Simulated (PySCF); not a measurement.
Gas-phase reaction: Cl2 + 3 GeH2 = 2 GeHCl + GeH4

Method: PySCF energies (xtb for GFN2) plus ideal-gas RRHO corrections (1 bar). † marks an energy on the PBE0/def2-TZVP geometry and frequencies; other levels use their own. MP2 freezes the core. 6-31G* has spherical d functions here. All species are closed-shell singlets. Ge: all electrons, no relativistic terms. GeH2, GeHCl: computed as isolated molecules; such fragments, hydroxides, amides, oligomers or adducts are transient or little studied in the gas. MP2 isn't extrapolated to the basis-set limit; its ΔH°(298 K) is -607.7 kJ in def2-SVP and -612.7 kJ in def2-TZVPP. The harmonic model lacks anharmonicity and excited electronic states, which grow with temperature; levels with a mode under 35 cm⁻¹ are left out.

ΔH° and ΔS° at 298 K: BLYP/def2-TZVP† -541 kJ, -138 J/K; GFN2-xTB -488 kJ, -137 J/K; HF/6-31G* -571 kJ, -138 J/K; HF/def2-TZVP† -565 kJ, -138 J/K; MP2/def2-SVP† -608 kJ, -138 J/K; PBE0/def2-QZVP† -580 kJ, -138 J/K.

Question: With the heat capacities included, give log10 K (1 bar) at 600, 1200, 1400, 1600, 2500 K from BLYP/def2-TZVP†, GFN2-xTB, HF/6-31G*, HF/def2-TZVP†, MP2/def2-SVP†, PBE0/def2-QZVP†.

Answer: 
| T (K) | BLYP/def2-TZVP† | GFN2-xTB | HF/6-31G* | HF/def2-TZVP† | MP2/def2-SVP† | PBE0/def2-QZVP† |
|---|---|---|---|---|---|---|
| 600 | 39.8 | 35.2 | 42.4 | 42.0 | 45.7 | 43.3 |
| 1200 | 16.3 | 14.0 | 17.6 | 17.4 | 19.2 | 18.1 |
| 1400 | 13.0 | 11.0 | 14.1 | 13.9 | 15.5 | 14.5 |
| 1600 | 10.5 | 8.8 | 11.4 | 11.3 | 12.7 | 11.8 |
| 2500 | 4.3 | 3.2 | 4.8 | 4.8 | 5.7 | 5.1 |
